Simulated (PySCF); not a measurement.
Gas-phase reaction: borazine + 3 Cl2 ⇌ 3 BCl2NH2

Computed with PySCF and rigid-rotor harmonic-oscillator thermochemistry at 1 bar. † marks an energy on the PBE0/def2-TZVP geometry and frequencies; other levels use their own. MP2 freezes the core. All species are closed-shell singlets. BCl2NH2: computed as isolated molecules; such fragments, hydroxides, amides, oligomers or adducts are transient or little studied in the gas. MP2 isn't extrapolated to the basis-set limit.

MP2/def2-SVP† gives ΔH°(298 K) = -877 kJ.

What do LDA/def2-TZVP†, BLYP/def2-TZVP†, PBE0/def2-TZVP give?

LDA/def2-TZVP†: -739 kJ; BLYP/def2-TZVP†: -669 kJ; PBE0/def2-TZVP: -739 kJ. For scale, ΔH°(298 K) is -877 kJ at this level, -738 kJ at ωB97M-V/def2-TZVP†, and runs from -877 to -370 kJ over the 18 levels computed.
